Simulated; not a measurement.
Dissociation curve of NH, triplet.

- CASSCF(6,5)/cc-pVTZ

The active space was taken from AVAS on the full valence shells. The lowest solution found at each distance is kept, so the active orbitals can change their character along the curve. Natural occupation numbers of the active orbitals:

| R / Å | occupations |
|---|---|
| 0.84 | 2.00 1.99 1.00 1.00 0.01 |
| 0.90 | 2.00 1.99 1.00 1.00 0.02 |
| 0.92 | 2.00 1.98 1.00 1.00 0.02 |
| 0.99 | 2.00 1.98 1.00 1.00 0.02 |
| 1.00 | 2.00 1.98 1.00 1.00 0.02 |
| 1.04 | 2.00 1.97 1.00 1.00 0.03 |
| 1.08 | 2.00 1.97 1.00 1.00 0.03 |
| 1.10 | 2.00 1.97 1.00 1.00 0.04 |
| 1.15 | 2.00 1.96 1.00 1.00 0.04 |
| 1.20 | 2.00 1.95 1.00 1.00 0.05 |
| 1.29 | 2.00 1.93 1.00 1.00 0.07 |
| 1.43 | 2.00 1.89 1.00 1.00 0.11 |
| 1.54 | 2.00 1.84 1.00 1.00 0.16 |
| 1.73 | 2.00 1.73 1.00 1.00 0.28 |
| 1.88 | 2.00 1.61 1.00 1.00 0.39 |
| 2.09 | 2.00 1.46 1.00 1.00 0.54 |
| 2.29 | 2.00 1.33 1.00 1.00 0.67 |
| 2.56 | 2.00 1.22 1.00 1.00 0.78 |
| 2.86 | 2.00 1.13 1.00 1.00 0.87 |
| 3.14 | 2.00 1.09 1.00 1.00 0.91 |
| 3.69 | 2.00 1.04 1.00 1.00 0.96 |
| 4.19 | 2.00 1.02 1.00 1.00 0.98 |
